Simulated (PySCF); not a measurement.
Gas-phase reaction: Ag₃Cl₃ + 3 H → 3 Ag + 3 HCl

Method: PySCF energies plus ideal-gas RRHO corrections (1 bar). † marks an energy on the PBE0/def2-TZVP geometry and frequencies. Open shells (unrestricted): H (multiplicity 2), Ag (multiplicity 2); the rest are closed-shell singlets. Ag: scalar-relativistic def2 core potential, no spin-orbit coupling. The harmonic model lacks anharmonicity and excited electronic states, which grow with temperature; levels with a mode under 35 cm⁻¹ are left out. Soft modes under 120 cm⁻¹ make the harmonic entropy rough for Ag₃Cl₃.

ΔH° and ΔS° at 298 K: BLYP/def2-TZVP† -58 kJ, 284 J/K; PBE0/def2-QZVP† 43 kJ, 284 J/K; PBE0/def2-SVP† 88 kJ, 284 J/K.

Q: With the heat capacities included, give log10 K (1 bar) at 500, 1200, 1400, 1600, 2500 K from BLYP/def2-TZVP†, PBE0/def2-QZVP†, PBE0/def2-SVP†.

A: 
```
T (K)  BLYP/def2-TZVP†  PBE0/def2-QZVP†  PBE0/def2-SVP†
-----  ---------------  ---------------  --------------
500               20.6             10.1             5.4
1200              15.9             11.6             9.6
1400              15.3             11.6             9.9
1600              14.9             11.6            10.1
2500              13.5             11.4            10.4
```
